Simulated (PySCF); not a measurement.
Gas-phase reaction: 4 SiH₂ClNH₂ + 2 SiCl → N₂ + 2 Si₂H₆ + 2 SiCl₃NH₂

Energies from PySCF, thermal terms from the rigid-rotor harmonic-oscillator model, ideal gas at 1 bar. † marks an energy on the PBE0/def2-TZVP geometry and frequencies; other levels use their own. MP2 and CCSD(T) freeze the core. 6-31G* has spherical d functions here. Open shells (unrestricted): SiCl (multiplicity 2); the rest are closed-shell singlets. Spin-orbit splitting is ignored; it lowers the true energy and changes the entropy of SiCl. SiH₂ClNH₂, SiCl₃NH₂: computed as isolated molecules; such fragments, hydroxides, amides, oligomers or adducts are transient or little studied in the gas. MP2 isn't extrapolated to the basis-set limit. CCSD(T) isn't extrapolated to the basis-set limit.

```
level              ΔH°(298 K), kJ
-----------------  --------------
BLYP/def2-TZVP†              -323
CCSD(T)/def2-SVP†             [?]
HF/6-31G*                     [?]
MP2/def2-TZVPP†              -405
PBE0/def2-TZVP               -366
LDA/def2-TZVP†                [?]
```

What belongs in the gaps?


- CCSD(T)/def2-SVP†, ΔH°(298 K), kJ: -434
- HF/6-31G*, ΔH°(298 K), kJ: -330
- LDA/def2-TZVP†, ΔH°(298 K), kJ: -379
